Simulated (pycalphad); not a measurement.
## Effect of Mn content in Ti-Mn

Computed with pycalphad from the COST 507 light-alloy database (1999), at 1 atm. These are 1990s assessments: newer ones move some temperatures and phases. Amounts are mole fractions of atoms. Diffusion is slow at the low end, where real alloys seldom reach equilibrium.

| alloy | liquidus (K) | first solid | solidus (K) | phases at 725 K |
|---|---|---|---|---|
| Ti-0.5Mn (at.%) | 1935 | bcc | 1926 | hcp 0.99, ALPHA_TIMN 0.01 |
| Ti-0.75Mn (at.%) | 1931 | bcc | 1918 | hcp 0.99, ALPHA_TIMN 0.01 |
| Ti-1Mn (at.%) | 1928 | bcc | 1911 | hcp 0.98, ALPHA_TIMN 0.02 |
| Ti-1.5Mn (at.%) | 1922 | bcc | 1896 | hcp 0.97, ALPHA_TIMN 0.03 |
| Ti-2Mn (at.%) | 1915 | bcc | 1882 | hcp 0.96, ALPHA_TIMN 0.04 |
| Ti-4Mn (at.%) | ? | bcc | ? | ? |

Question: Complete the blanks.

Answer: 
- Ti-4Mn (at.%), liquidus (K): 1890
- Ti-4Mn (at.%), solidus (K): 1827
- Ti-4Mn (at.%), phases at 725 K: hcp 0.92, ALPHA_TIMN 0.08

Database names, with the compositions (at.%) that they take in these runs: ALPHA_TIMN: Ti 50 Mn 50.
